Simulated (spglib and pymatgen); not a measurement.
**ZrNiAs: a form to analyse**

Space group Pnma (No. 62); a = 6.503 Å, b = 3.878 Å, c = 7.286 Å, α = β = γ = 90.00°

| atom | site | symmetry | x | y | z |
|---|---|---|---|---|---|
| Zr | 4c | .m. | 0.0120 | 0.7500 | 0.3119 |
| Ni | 4c | .m. | 0.3344 | 0.2500 | 0.4253 |
| As | 4c | .m. | 0.2163 | 0.2500 | 0.1045 |

Question: Compute the powder pattern for neutron radiation (λ = 1.5401 Å).

Answer: Simulated powder pattern, neutron, λ = 1.5401 Å (kinematic, ideal powder, no thermal factors, coherent scattering alone; the 30 strongest lines at most, above 1 %, up to 2θ = 90°):

```csv
2θ (°),I/Imax (%),hkl
18.27,12,(101)
36.01,19,(210)
36.51,77,(112)
37.02,31,(202)
38.13,100,(211)
39.57,14,(103)
43.51,56,(301)
43.94,90,(013)
46.63,10,(203)
46.80,65,(020)
52.56,22,(213)
54.60,18,(312)
61.12,26,(222)
62.91,13,(123)
63.25,10,(411)
65.58,18,(105)
65.81,58,(321)
68.21,11,(223)
68.74,10,(015)
69.96,9.9,(322)
71.86,81,(314)
77.59,9.9,(224)
78.60,28,(511)
80.06,23,(132)
81.05,31,(231)
81.58,9.7,(422)
82.50,40,(512)
84.38,26,(125)
84.89,35,(033)
85.21,18,(206)
```

Coordinates from mp-1207428 of the Materials Project (computed, not measured). (spglib and pymatgen; tolerance 0.01 Å.)
